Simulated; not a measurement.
## Unnamed-code run on In (I4/mmm, 1 atom in the cell): self-consistent single point

Method: PBE, PAW files (plane waves; the unnamed code).

Input:

Input for the unnamed code:
```yaml
crystal:
  lattice:
    - [-1.629875, 1.629875, 2.482425]
    - [1.629875, -1.629875, 2.482425]
    - [1.629875, 1.629875, -2.482425]
  atoms:
    - { symbol: In, position: [0.000000, 0.000000, 0.000000] }
basis:
  ecutwfc: 420.0 eV
kpoints:
  mp_grid: { grid: [14, 14, 14] }
hamiltonian:
  xc: pbe
  pseudopotentials: { paw: { folder: ./paw }, kind: paw }
scf:
  occupations: { method: fermi_dirac, width: 0.1 eV }
output:
  forces: true
  eigenvalues: true
  stress: true
```

Log, with long lists cut:

```
WARN dft: RAYON_NUM_THREADS=1 ignored (pool sized by the plan → 1); use --threads N
Pseudopotentials: kind: paw
Pseudopotential: In, paw, valence charge 13
Crystal: 1 atoms, lattice volume = 26.378 Å³
Basis set: ecut = 420 eV, 541 PW (Γ), exchange–correlation on 48×48×48 points (8 copies of the dense FFT grid, shifted against one another)
Bands: 11, of which v1, the nominal top of the filled ones, is band 7 counted from 1 (6 counted from 0)
Symmetry: 16 space group operations
Space group: I4/mmm (ITA 139), of the structure as read, at distance tolerance 3.0e-5 Å
k-points: 244 of 2744
Initial density: superposition of atomic densities (chi_scale 0.1, normalization cell)
Initial wavefunctions: pseudopotential atomic-orbital guess
Eigensolver: davidson
Functional: x = pbe(κ = 0.804, μ = 0.2195149727645171), c = pbe(β = 0.06672455060314922)
SCF iter   1: F=—  HF=-5597.939551 eV  |F-HF|=—  |Δ(HF+E_count)|=         —  Δρ=1.39e-2  dr2=6.85e-2  ethr=3.10e-3  ⟨swp⟩=5.6  Hψ=17173  notcnv=0
all-band conjugate gradients solve this SCF's bands
preconditioner: auto → none
SCF iter   2: F=—  HF=-5597.920459 eV  |F-HF|=—  |Δ(HF+E_count)|=   1.91e-2  Δρ=9.07e-3  dr2=2.37e-2  ethr=5.27e-4  ⟨swp⟩=2.0  Hψ=5629  notcnv=0  defer=56
SCF iter   3: F=—  HF=-5597.917033 eV  |F-HF|=—  |Δ(HF+E_count)|=   3.43e-3  Δρ=1.38e-3  dr2=5.85e-4  ethr=1.83e-4  ⟨swp⟩=3.0  Hψ=4608  notcnv=0  defer=56
SCF iter   4: F=—  HF=-5597.917005 eV  |F-HF|=—  |Δ(HF+E_count)|=   2.81e-5  Δρ=1.21e-4  dr2=2.13e-6  ethr=4.50e-6  ⟨swp⟩=2.3  Hψ=4637  notcnv=0  defer=55
SCF iter   5: F=—  HF=-5597.917003 eV  |F-HF|=—  |Δ(HF+E_count)|=   1.78e-6  Δρ=1.69e-5  dr2=3.65e-8  ethr=7.69e-10  ⟨swp⟩=7.6  Hψ=14230  notcnv=0
SCF iter   6: F=-5597.917004 eV  HF=-5597.917004 eV  |F-HF|=1.14e-10  |Δ(HF+E_count)|=   4.19e-8  Δρ=1.13e-6  dr2=1.42e-10  ethr=2.81e-10  ⟨swp⟩=1.9  Hψ=8208  notcnv=0
SCF 1 converged in 6 iterations: F = -5597.917004 eV  dr2 = 1.42e-10
SCF converged after 6 iterations
Free energy (F): -5597.917004 eV
Harris-Foulkes:  -5597.917004 eV  (|F-HF|=1.14e-10)
Internal energy: -5597.903366 eV  (E = F + TS)
E sigma→0 (E₀):  -5597.910185 eV
Entropy (-TS):   -0.013638 eV (-13.638 meV/atom)
Fermi energy:    10.244820 eV
--- Per-component energies (eV) ---
  E_band       = -23.782111
  E_kinetic    = 216.538657
  E_local      = -1016.710241  (includes V_loc(G=0)·N_el)
  E_nonlocal   = 326.525331
  E_hartree    = 406.441023
  E_xc         = -143.787340
  E_vxc        = -90.251678  (∫ρ·V_xc dr)
  E_paw        = -4206.468057  (= ΣΔE_a)
  E_vpaw       = -272.766108  (= ΣTr[D̂ρ^β])
  E_aug_tail   = 0.000144  (compensation charges beyond the density's cutoff)
  E_ewald      = -1180.442883
  E_smearing   = -0.013638  (= −TS)
  E_closure    = 0.000000  (closes the sum)
  Σ components = -5597.917004   (vs F -5597.917004, Δ=0.00e0)
--- Forces (eV/Å), atoms counted from 1 ---
  atom   1  In    -0.00000000     0.00000000     0.00000000
  max |Σ_I F_I| component: 9.86e-32 eV/Å
--- Stress (GPa, compression-positive) ---
        1.600300       0.000000      -0.000000
        0.000000       1.600300      -0.000000
       -0.000000       0.000000       1.608856
  P = ⅓ Tr σ = 1.6032 GPa (16.032 kbar)
  The stress holds the Pulay correction. Without it, at fixed plane waves, as pw.x and ABINIT print it: P = 1.5742 GPa
--- Band table (eV; the first three rows and the last of 244) ---
  k-point 0: bands = ["-4.4785", "-4.3743", "-4.3743", "-4.2964", "-4.1929", "0.7314", "20.6864", "20.6864", "20.8566", "21.7669", "24.0863"]
  k-point 1: bands = ["-4.4569", "-4.3859", "-4.3615", "-4.2908", "-4.2019", "0.8867", "19.7454", "19.9310", "20.1218", "21.0846", "25.1795"]
  k-point 2: bands = ["-4.4183", "-4.3955", "-4.3249", "-4.2869", "-4.2183", "1.3556", "18.1725", "18.3996", "18.9616", "20.0355", "23.2859"]
  k-point 243: bands = ["-4.6485", "-4.5289", "-4.0928", "-4.0627", "-4.0627", "7.2748", "7.5737", "14.9371", "14.9371", "18.3715", "18.3727"]
```

The run converged in 6 iterations.

The starting cell has typed, rounded lattice constants, without a prior relaxation at this level. Its lattice was rescaled by up to half a per cent. The unnamed code's pressure includes its estimate of the finite-basis (Pulay) stress.
